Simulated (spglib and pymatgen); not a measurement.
**TbCuSi in P6₃/mmc**

Space group P6₃/mmc (No. 194); a = 4.120 Å, b = 4.120 Å, c = 7.599 Å, α = 90.00°, β = 90.00°, γ = 120.00°

```tsv
atom	site	symmetry	x	y	z
Tb	2a	-3m.	0.0000	0.0000	0.0000
Si	2d	-6m2	0.6667	0.3333	0.2500
Cu	2c	-6m2	0.3333	0.6667	0.2500
```

Question: Decompose the zone-centre vibrations into irreducible representations and say which are IR or Raman active.

Answer: Point group 6/mmm, 6 atoms in the primitive cell, 18 modes. Γ = 2B1g + 2E2g + 3A2u + B2u + 3E1u + E2u. Acoustic: A2u + E1u. IR active: 2A2u + 2E1u. Raman active: 2E2g. Silent: 2B1g + B2u + E2u. (Labels as in phonopy's character tables, standard setting.)

Question: State what symmetry allows for the dielectric, piezoelectric and elastic tensors.

Answer: 
```
Item                                                                                   Result
------------------------  -------------------------------------------------------------------
Point group                                                                             6/mmm
Centre of inversion                                                                       yes
Chiral (Sohncke) group                                                                     no
Spontaneous polarisation                                                            forbidden
Dielectric tensor                                       2 independent; non-zero ε11, ε22, ε33
Piezoelectric tensor                                                                 all zero
Elastic tensor            5 independent; non-zero C11, C12, C13, C22, C23, C33, C44, C55, C66
```

(Cartesian frame: a along x, b in the xy plane; Voigt indices.)

The structure is the DFT-relaxed one (GGA, GGA+U or r2SCAN) of Materials Project entry mp-5514. By spglib and pymatgen, symprec 0.01 Å.
